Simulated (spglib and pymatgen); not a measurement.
## Dy6Zn23 structure problem

This cell was written in a non-standard basis with a shifted origin.

```
CELL_PARAMETERS angstrom
      6.27150     6.27150    12.54300
     12.54300     6.27150     6.27150
     -6.27150     0.00000    -6.27150
ATOMIC_POSITIONS crystal
  Dy 0.98644 0.11144 0.42405
  Dy 0.57068 0.52720 0.83981
  Dy 0.98644 0.11144 0.83981
  Dy 0.57068 0.52720 0.42405
  Dy 0.57068 0.11144 0.00829
  Dy 0.98644 0.52720 0.25557
  Zn 0.95084 0.80248 0.11509
  Zn 0.29540 0.14704 0.14877
  Zn 0.60628 0.14704 0.45965
  Zn 0.15536 0.69612 0.51593
  Zn 0.27856 0.81932 0.13193
  Zn 0.77856 0.81932 0.63193
  Zn 0.15536 0.18892 0.50153
  Zn 0.15536 0.69612 0.00873
  Zn 0.40176 0.44972 0.76233
  Zn 0.40176 0.94252 0.74793
  Zn 0.77856 0.31932 0.13193
  Zn 0.64816 0.69612 0.50153
  Zn 0.27856 0.81932 0.63193
  Zn 0.77856 0.81932 0.13193
  Zn 0.90896 0.94252 0.76233
  Zn 0.60628 0.14704 0.77053
  Zn 0.26172 0.49160 0.11509
  Zn 0.60628 0.83616 0.14877
  Zn 0.95084 0.49160 0.49333
  Zn 0.95084 0.49160 0.80421
  Zn 0.27856 0.31932 0.13193
  Zn 0.40176 0.94252 0.25513
  Zn 0.27856 0.31932 0.63193
```

### Question
What is the symmetry of this crystal? Give space group, standard cell and sites.

### Answer
Cubic, point group m-3m, Pearson symbol cF116; the primitive cell holds 29 atoms. Sites, in one of the equivalent choices of origin:

Space group Fm-3m (No. 225); a = 12.543 Å, b = 12.543 Å, c = 12.543 Å, α = 90.00°, β = 90.00°, γ = 90.00°

| atom | site | symmetry | x | y | z |
|---|---|---|---|---|---|
| Dy | 24e | 4m.m | 0.0000 | 0.0000 | 0.2079 |
| Zn | 4b | m-3m | 0.5000 | 0.5000 | 0.5000 |
| Zn | 24d | m.mm | 0.0000 | 0.2500 | 0.2500 |
| Zn | 32f | .3m | 0.3768 | 0.3768 | 0.3768 |
| Zn | 32f | .3m | 0.1723 | 0.1723 | 0.1723 |

The structure is the DFT-relaxed one (GGA, GGA+U or r2SCAN) of Materials Project entry mp-1193674. (spglib and pymatgen; tolerance 0.01 Å.)
